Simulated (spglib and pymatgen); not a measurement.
## Cs2HgF4 in I4/mmm

Space group I4/mmm (No. 139); a = b = 4.652 Å, c = 14.497 Å, α = β = γ = 90.00°

| atom | site | symmetry | x | y | z |
|---|---|---|---|---|---|
| Cs | 4e | 4mm | 0.0000 | 0.0000 | 0.3566 |
| Hg | 2a | 4/mmm | 0.0000 | 0.0000 | 0.0000 |
| F | 4e | 4mm | 0.0000 | 0.0000 | 0.1554 |
| F | 4c | mmm. | 0.0000 | 0.5000 | 0.0000 |

In the conventional cell, repeated periodically, the F atom at (0.0000, 0.5000, 0.0000) of the first cell is replaced by Sc; no atom relaxes.

### Question
What space group results, and how do the sites split?

### Answer
Orthorhombic, point group mmm (order 8, from 16), Pearson symbol oP14. Sites in one of the equivalent settings:

Space group Pmmm (No. 47); a = 4.6518 Å, b = 4.6518 Å, c = 14.4966 Å, α = 90.00°, β = 90.00°, γ = 90.00°

```
atom  site  symmetry       x       y       z
----  ----  --------  ------  ------  ------
Cs      2q       mm2  0.0000  0.0000  0.3566
Cs      2t       mm2  0.5000  0.5000  0.1434
Hg      1a       mmm  0.0000  0.0000  0.0000
F       2q       mm2  0.0000  0.0000  0.1554
F       2t       mm2  0.5000  0.5000  0.3446
F       1b       mmm  0.5000  0.0000  0.0000
Sc      1e       mmm  0.0000  0.5000  0.0000
Hg      1h       mmm  0.5000  0.5000  0.5000
F       1g       mmm  0.0000  0.5000  0.5000
F       1d       mmm  0.5000  0.0000  0.5000
```

The structure is the DFT-relaxed one (GGA, GGA+U or r2SCAN) of Materials Project entry mp-8963. Analysis: spglib and pymatgen, 0.01 Å.
